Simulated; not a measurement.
Someone proposes this structure and relaxes it. [Sb(Me)3]+, multiplicity 4.

```xyz
13

Sb     0.0218     0.0275     1.2053
C      0.1889    -1.8334     0.0673
H      0.8464    -2.5296     0.5957
H      0.6230    -1.5654    -0.8958
H     -0.8060    -2.2607    -0.0285
C      1.4700     1.0826     0.0734
H      2.4639     0.7196     0.2752
H      1.4267     2.1653     0.2690
H      1.2656     0.9138    -1.0099
C     -1.6494     0.7597     0.0054
H     -2.5842     0.1977     0.2903
H     -1.4665     0.5434    -1.0199
H     -1.8002     1.7795     0.1726
```
Charge +1, spin multiplicity 4.

Method: PBE0/def2-TZVP with def2 ECPs, unrestricted as run.

After 47 energy evaluations the energy has fallen by 74.4 kcal/mol and it ends as a complex of C2H6Sb + CH3 (closest contact H9···H13 2.7 Å, total charge +1). Against the intended bonding: No longer counted as bonds: Sb1–C10 (2.18 → 4.11 Å). The end point (C1): minimum of the loosely bound pieces.

Final geometry:
```xyz
13

Sb     1.4160    -0.5529     1.1547
C      0.2876    -2.1123     0.1976
H      0.0111    -2.8370     0.9608
H      0.9265    -2.5497    -0.5682
H     -0.5846    -1.5962    -0.2094
C      1.6459     1.3496     0.1804
H      2.4112     1.2303    -0.5851
H      1.9348     2.0764     0.9370
H      0.6541     1.5577    -0.2272
C     -2.1076     0.8330    -0.4417
H     -2.6593     0.0906     0.1201
H     -1.9562     0.6913    -1.5038
H     -1.9795     1.8193    -0.0152
```

At this level the state lies 75.6 kcal/mol above the end found at multiplicity 2. At the end point <S²> = 3.76. Spin–orbit coupling is left out, which matters for heavy atoms. Which piece holds the charge and spin is not read from the run. Distances between the pieces and their soft modes are only loosely converged. Bonds are judged by distance (1.2 times the sum of covalent radii, 1.32 for bridging hydrogen, 1.5 where pieces are held stiffly; atoms across a flat four-ring of two O, N, S or halogen bridges, and doubly bridged s-block atoms, are not joined).
